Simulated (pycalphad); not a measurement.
Computed with pycalphad from the COST 507 light-alloy database (1999), at 1 atm. These are 1990s assessments: newer ones move some temperatures and phases. Phase fractions are per mole of atoms.

Task: Give the equilibrium state of Al-12.02Sn-4.441Zn (wt.%) at 425 K.

Result: FCC_A1, fraction 0.969, with <0.01 Sn, 5.0 Zn wt.%; BCT_A5, fraction 0.031, with 99.75 Sn, 0.17 Zn wt.%.

Task: Give the equilibrium state of Al-12.02Sn-4.441Zn (wt.%) at 675 K.

Result: FCC_A1, fraction 0.963, with 0.21 Sn, 4.5 Zn wt.%; LIQUID, fraction 0.037, with 93.0 Sn, 4.0 Zn wt.%.

FCC_A1 is fcc; BCT_A5 is bct (Sn).
